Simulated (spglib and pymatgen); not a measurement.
Ga$_{2}$CoS$_{4}$: a form to analyse

This cell was written in a non-standard basis with a shifted origin.

```cif
data_CoGa2S4
_chemical_formula_sum 'Co1 Ga2 S4'
_space_group_name_H-M_alt 'P 1'
_space_group_IT_number 1
_cell_length_a 9.88167
_cell_length_b 6.45268
_cell_length_c 11.77044
_cell_angle_alpha 155.791
_cell_angle_beta 69.219
_cell_angle_gamma 130.768
loop_
_space_group_symop_operation_xyz
  'x, y, z'
loop_
_atom_site_label
_atom_site_type_symbol
_atom_site_fract_x
_atom_site_fract_y
_atom_site_fract_z
_atom_site_occupancy
Co1 Co 0.14892 0.37539 0.60197 1
Ga1 Ga 0.89892 0.62539 0.60197 1
Ga2 Ga 0.64892 0.87539 0.60197 1
S1 S 0.77025 0.75852 0.85610 1
S2 S 0.51612 0.97319 0.84404 1
S3 S 0.27405 0.23164 0.84076 1
S4 S 0.03526 0.53821 0.86698 1
```

Problem. What is the symmetry of this crystal? Give space group, standard cell and sites.

Solution. Tetragonal, point group -4, Pearson symbol tI14; the primitive cell holds 7 atoms. Sites, in one of the equivalent choices of origin:

Space group I-4 (No. 82); a = 5.292 Å, b = 5.292 Å, c = 10.514 Å, α = 90.00°, β = 90.00°, γ = 90.00°

```csv
atom,site,symmetry,x,y,z
Ga,2b,-4..,0.0000,0.0000,0.5000
Ga,2d,-4..,0.5000,0.0000,0.2500
Co,2a,-4..,0.0000,0.0000,0.0000
S,8g,1,0.2404,0.2519,0.1268
```

Coordinates from mp-4152 of the Materials Project (computed, not measured). By spglib and pymatgen, symprec 0.01 Å.
